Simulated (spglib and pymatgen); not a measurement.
An unreduced description of a crystal follows.

```
CdP2H6O7
1.0
    6.82948     0.00000     0.00000
   -4.75892    11.13416    -6.70791
   -0.69644     7.64356     0.00000
Cd H O P
2 12 14 4
Cartesian
 -1.06268   5.63421  -1.31857
 -0.30644  11.85476  -6.34548
 -4.18876  13.47518  -6.53934
 -3.21608  11.06508  -4.66783
 -2.61858   6.56781  -3.63414
  1.24945  10.92116  -4.02991
  1.88385   9.16287  -1.76733
  2.81963   4.01379  -1.12472
  1.84695   6.42389  -2.99622
 -0.24701  11.15927  -3.47986
 -3.94942  15.96966  -5.89672
  0.50656   8.38985  -4.27274
 -1.81855  13.97326  -4.18419
 -1.87569   9.09912  -3.39132
 -1.67605   6.47518  -3.37388
 -2.62785  11.75040  -6.00539
  2.28546   6.84024  -3.82130
 -2.94838  16.19958  -5.94636
  1.40390  15.63809  -6.01746
  3.59380   6.18421  -0.63638
  3.36001   9.49444  -1.64659
 -1.62720  11.19472  -2.33616
  0.88281   8.93295  -1.71769
  0.30692  11.01379  -4.29018
  3.17489  10.64873  -3.84276
  1.25873   5.73857  -1.65866
 -0.43837  13.93781  -5.32789
  5.92903   7.81416  -0.31977
  4.21649  10.11090  -2.75340
  2.36176   5.27470  -0.69675
  0.54742  15.02163  -4.91066
  1.02803   1.08011  -0.25939
```

Question: Reduce this cell to its standard setting and name the space group.

Answer: Triclinic, point group -1, Pearson symbol aP32; the primitive cell holds 32 atoms. Sites, in one of the equivalent choices of origin:

Space group P-1 (No. 2); a = 6.829 Å, b = 7.675 Å, c = 8.052 Å, α = 113.61°, β = 110.10°, γ = 95.21°

```tsv
atom	site	symmetry	x	y	z
Cd	2i	1	0.4276	0.2358	0.1253
H	2i	1	0.8677	0.4346	0.0964
H	2i	1	0.3600	0.0764	0.5657
H	2i	1	0.1040	0.2467	0.3754
H	2i	1	0.3800	0.6601	0.4475
H	2i	1	0.2011	0.7287	0.5295
H	2i	1	0.0207	0.1953	0.8078
P	2i	1	0.8891	0.2405	0.0326
P	2i	1	0.3085	0.2522	0.6608
O	2i	1	0.2494	0.2469	0.8258
O	2i	1	0.6925	0.1174	0.0236
O	2i	1	0.1092	0.2453	0.1760
O	2i	1	0.1256	0.8314	0.1848
O	2i	1	0.6446	0.2657	0.4317
O	2i	1	0.5046	0.5776	0.2770
O	2i	1	0.0898	0.2484	0.4984
```

Coordinates from mp-24407 of the Materials Project (computed, not measured). Worked out with spglib and pymatgen to 0.01 Å.
